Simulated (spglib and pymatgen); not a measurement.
```
CELL_PARAMETERS angstrom
      8.31684     0.00000     0.00000
     -4.15842     7.20259     0.00000
      0.00000     0.00000     5.71746
ATOMIC_POSITIONS crystal
  Zr 0.66667 0.33333 0.74234
  Zr 0.66667 0.33333 0.25766
  Zr 0.33333 0.66667 0.74234
  Zr 0.33333 0.66667 0.25766
  Zr 0.74760 0.74760 0.50000
  Zr 0.00000 0.25240 0.50000
  Zr 0.25240 0.00000 0.50000
  Zr 0.24664 0.24664 0.00000
  Zr 0.00000 0.75336 0.00000
  Zr 0.75336 0.00000 0.00000
  Ga 0.38691 0.38691 0.50000
  Ga 0.00000 0.61309 0.50000
  Ga 0.61309 0.00000 0.50000
  Sb 0.60534 0.60534 0.00000
  Sb 0.00000 0.39466 0.00000
  Sb 0.39466 0.00000 0.00000
```

Give the reciprocal lattice vectors (with 2π) and the volume of the Brillouin zone.

rows in 1/Å:
```
0.7555  0.4362  0.0000
0.0000  0.8724  0.0000
0.0000  0.0000  1.0989
```

Zone volume 0.7243 Å⁻³.

How many irreducible k-points remain of a Γ-centred 6×6×8 mesh, with time reversal?

35 of 288.

Structure: Materials Project mp-1215715, relaxed with DFT. Analysis: spglib and pymatgen, 0.01 Å.
